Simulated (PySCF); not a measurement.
Gas-phase reaction: CSe₂ + 3 C₄H₈ (isobutene) → 2 Se(CH₃)₂ + 3 C₃H₄ (allene)

Method: PySCF energies (xtb for GFN2) plus ideal-gas RRHO corrections (1 bar). † marks an energy on the PBE0/def2-TZVP geometry and frequencies; other levels use their own. All species are closed-shell singlets. B3LYP is the form with VWN-RPA correlation. Se: all electrons, no relativistic terms. The harmonic model lacks anharmonicity and excited electronic states, which grow with temperature; levels with a mode under 35 cm⁻¹ are left out. Internal rotation in C₄H₈ (isobutene), Se(CH₃)₂ is treated as a harmonic vibration of one conformer, which makes the entropy rough.

ΔH° and ΔS° at 298 K: B3LYP/def2-TZVP† 335 kJ, 196 J/K; BLYP/def2-TZVP† 317 kJ, 196 J/K; GFN2-xTB 437 kJ, 183 J/K; HF/def2-TZVP† 307 kJ, 196 J/K; M06-2X/def2-TZVP† 352 kJ, 196 J/K; PBE/def2-SVP 404 kJ, 198 J/K.

Task: With the heat capacities included, give log10 K (1 bar) at 500, 1200, 1600, 1800, 2000 K from B3LYP/def2-TZVP†, BLYP/def2-TZVP†, GFN2-xTB, HF/def2-TZVP†, M06-2X/def2-TZVP†, PBE/def2-SVP.

Result: 
```tsv
T (K)	B3LYP/def2-TZVP†	BLYP/def2-TZVP†	GFN2-xTB	HF/def2-TZVP†	M06-2X/def2-TZVP†	PBE/def2-SVP
500	-24.7	-22.8	-35.9	-21.8	-26.4	-31.8
1200	-4.1	-3.3	-8.9	-2.8	-4.8	-6.9
1600	-0.4	0.2	-4.2	0.5	-1.0	-2.6
1800	0.7	1.3	-2.6	1.6	0.3	-1.1
2000	1.7	2.2	-1.3	2.4	1.2	0.0
```
